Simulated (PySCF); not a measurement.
Gas-phase reaction: H2Te + 4 O = TeO2 + H2O2

Energies from PySCF (xtb for GFN2), thermal terms from the rigid-rotor harmonic-oscillator model, ideal gas at 1 bar. S°(298 K) at PBE0/def2-TZVP differs from the NASA 1993 table for H2O2 (-8 J/mol/K); whether the harmonic model or the table's entry is off was not settled. † marks an energy on the PBE0/def2-TZVP geometry and frequencies; other levels use their own. MP2 and CCSD(T) freeze the core. Open shells (unrestricted): O (multiplicity 3, electronic degeneracy 9); the rest are closed-shell singlets. GFN2 has no spin-polarisation term. Spin-orbit splitting is ignored; it lowers the true energy and changes the entropy of O. B3LYP is the form with VWN-RPA correlation. Te: scalar-relativistic def2 core potential, no spin-orbit coupling. No R ln 2 is added for the mirror-image form of H2O2. MP2 isn't extrapolated to the basis-set limit; its ΔH°(298 K) is -1134.6 kJ in def2-SVP and -1346.9 kJ in def2-TZVPP. CCSD(T) isn't extrapolated to the basis-set limit; its ΔH°(298 K) is -988.4 kJ in def2-SVP and -1185.8 kJ in def2-TZVPP. The harmonic model lacks anharmonicity and excited electronic states, which grow with temperature; levels with a mode under 35 cm⁻¹ are left out. Internal rotation in H2O2 is treated as a harmonic vibration of one conformer, which makes the entropy rough. Warning, large T1 diagnostic: TeO2 (CCSD(T)/def2-SVP†, CCSD(T)/def2-TZVPP†). Warning, point group unlike the PBE0 one: H2O2 (GFN2-xTB).

```json
[
 {"level": "B3LYP/def2-TZVP†", "ΔE electronic, kJ": "-1264", "ΔH°(298 K), kJ": "-1225", "ΔS°(298 K), J/K": "-376", "ΔG°(800 K), kJ": "-916"},
 {"level": "CCSD(T)/def2-SVP†", "ΔE electronic, kJ": "-1028", "ΔH°(298 K), kJ": "-988", "ΔS°(298 K), J/K": "-376", "ΔG°(800 K), kJ": "-680"},
 {"level": "CCSD(T)/def2-TZVPP†", "ΔE electronic, kJ": "-1225", "ΔH°(298 K), kJ": "-1186", "ΔS°(298 K), J/K": "-376", "ΔG°(800 K), kJ": "-877"},
 {"level": "GFN2-xTB", "ΔE electronic, kJ": "-2747", "ΔH°(298 K), kJ": "-2712", "ΔS°(298 K), J/K": "-372", "ΔG°(800 K), kJ": "-2408"},
 {"level": "MP2/def2-SVP†", "ΔE electronic, kJ": "-1174", "ΔH°(298 K), kJ": "-1135", "ΔS°(298 K), J/K": "-376", "ΔG°(800 K), kJ": "-826"},
 {"level": "MP2/def2-TZVPP†", "ΔE electronic, kJ": "-1386", "ΔH°(298 K), kJ": "-1347", "ΔS°(298 K), J/K": "-376", "ΔG°(800 K), kJ": "-1039"},
 {"level": "PBE/def2-TZVP†", "ΔE electronic, kJ": "-1466", "ΔH°(298 K), kJ": "-1427", "ΔS°(298 K), J/K": "-376", "ΔG°(800 K), kJ": "-1119"},
 {"level": "PBE0/def2-SVP†", "ΔE electronic, kJ": "-1151", "ΔH°(298 K), kJ": "-1112", "ΔS°(298 K), J/K": "-376", "ΔG°(800 K), kJ": "-803"},
 {"level": "PBE0/def2-TZVP", "ΔE electronic, kJ": "-1251", "ΔH°(298 K), kJ": "-1211", "ΔS°(298 K), J/K": "-376", "ΔG°(800 K), kJ": "-903"},
 {"level": "LDA/def2-TZVP†", "ΔE electronic, kJ": "-1791", "ΔH°(298 K), kJ": "-1751", "ΔS°(298 K), J/K": "-376", "ΔG°(800 K), kJ": "-1443"},
 {"level": "ωB97X-V/def2-TZVP†", "ΔE electronic, kJ": "-1265", "ΔH°(298 K), kJ": "-1225", "ΔS°(298 K), J/K": "-376", "ΔG°(800 K), kJ": "-917"}
]
```
ΔH° is lowest at GFN2-xTB and highest at CCSD(T)/def2-SVP†. No reference value is set beside these.
